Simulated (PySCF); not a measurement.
Delta-SCF ions had no search for a lower state. Excitations are Tamm–Dancoff values on a coarser integration grid. The basis has no diffuse functions, so Rydberg states are missing or too high.

C2H2Cl2, SMILES `Cl/C=C\Cl` (charge 0, multiplicity 1)

These are r2SCAN-D4/def2-TZVP (PySCF) values and carry that method's errors.

The HOMO comes out as -6.43 eV and the dipole moment comes out as 1.82 D. The LUMO is -1.32 eV and the HOMO–LUMO gap is 5.12 eV. The S1 excitation (TDA) is 6.22 eV and the S1 oscillator strength comes out as 0.000. The brightest of the four lowest singlets (TDA) is 6.71 eV and the T1 excitation (TDA) is 3.87 eV. The S1–T1 gap (TDA) comes out as 2.36 eV. The vertical ionisation energy (Delta-SCF) comes out as 9.46 eV and the total energy is -997.7373 Ha. The cost comes out as about 3 core-minutes (a rough figure).

```xyz
6

Cl    -1.4457     1.3070     0.6603
C     -0.6491    -0.1236     0.1615
C      0.6186    -0.1875    -0.2307
Cl     1.6850     1.1492    -0.3086
H     -1.2634    -1.0142     0.1855
H      1.0547    -1.1310    -0.5319
```
Charge 0, spin multiplicity 1.
